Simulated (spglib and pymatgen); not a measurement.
## AgPbF$_{6}$ in P-1

Space group P-1 (No. 2); a = 5.1692 Å, b = 5.2071 Å, c = 5.7677 Å, α = 89.12°, β = 65.98°, γ = 61.46°

```csv
atom,site,symmetry,x,y,z
Ag,1a,-1,0.0000,0.0000,0.0000
Pb,1g,-1,0.0000,0.5000,0.5000
F,2i,1,0.1425,0.1029,0.2613
F,2i,1,0.1715,0.2446,0.7510
F,2i,1,0.4571,0.4332,0.2713
```

**Question.** Decompose the zone-centre vibrations into irreducible representations and say which are IR or Raman active.

**Answer.** Point group -1, 8 atoms in the primitive cell, 24 modes. Γ = 9Ag + 15Au. Acoustic: 3Au. IR active: 12Au. Raman active: 9Ag. Silent: none. (Labels as in phonopy's character tables, standard setting.)

The structure is the DFT-relaxed one (GGA, GGA+U or r2SCAN) of Materials Project entry mp-1206101. By spglib and pymatgen, symprec 0.01 Å.
